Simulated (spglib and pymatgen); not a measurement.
Y$_{7}$Te$_{2}$ in Pnma

Space group Pnma (No. 62); a = 23.2154 Å, b = 3.9665 Å, c = 12.1672 Å, α = β = γ = 90.00°

```tsv
atom	site	symmetry	x	y	z
Y	4c	.m.	0.0732	0.7500	0.1502
Y	4c	.m.	0.1703	0.2500	0.0200
Y	4c	.m.	0.4517	0.2500	0.3735
Y	4c	.m.	0.2235	0.7500	0.2458
Y	4c	.m.	0.1015	0.2500	0.3623
Y	4c	.m.	0.0245	0.2500	0.6176
Y	4c	.m.	0.3457	0.2500	0.0796
Te	4c	.m.	0.1396	0.2500	0.7713
Te	4c	.m.	0.2326	0.2500	0.4505
```

Question: Generate every atomic position in the conventional cell.

Answer: 36 atoms, in fractional coordinates:

```
atom       x       y       z
----  ------  ------  ------
Y     0.0732  0.7500  0.1502
Y     0.4268  0.2500  0.6502
Y     0.5732  0.7500  0.3498
Y     0.9268  0.2500  0.8498
Y     0.1703  0.2500  0.0200
Y     0.3297  0.7500  0.5200
Y     0.6703  0.2500  0.4800
Y     0.8297  0.7500  0.9800
Y     0.0483  0.7500  0.8735
Y     0.4517  0.2500  0.3735
Y     0.5483  0.7500  0.6265
Y     0.9517  0.2500  0.1265
Y     0.2235  0.7500  0.2458
Y     0.2765  0.2500  0.7458
Y     0.7235  0.7500  0.2542
Y     0.7765  0.2500  0.7542
Y     0.1015  0.2500  0.3623
Y     0.3985  0.7500  0.8623
Y     0.6015  0.2500  0.1377
Y     0.8985  0.7500  0.6377
Y     0.0245  0.2500  0.6176
Y     0.4755  0.7500  0.1176
Y     0.5245  0.2500  0.8824
Y     0.9755  0.7500  0.3824
Y     0.1543  0.7500  0.5796
Y     0.3457  0.2500  0.0796
Y     0.6543  0.7500  0.9204
Y     0.8457  0.2500  0.4204
Te    0.1396  0.2500  0.7713
Te    0.3604  0.7500  0.2713
Te    0.6396  0.2500  0.7287
Te    0.8604  0.7500  0.2287
Te    0.2326  0.2500  0.4505
Te    0.2674  0.7500  0.9505
Te    0.7326  0.2500  0.0495
Te    0.7674  0.7500  0.5495
```

Structure: Materials Project mp-642301, relaxed with DFT. Worked out with spglib and pymatgen to 0.01 Å.
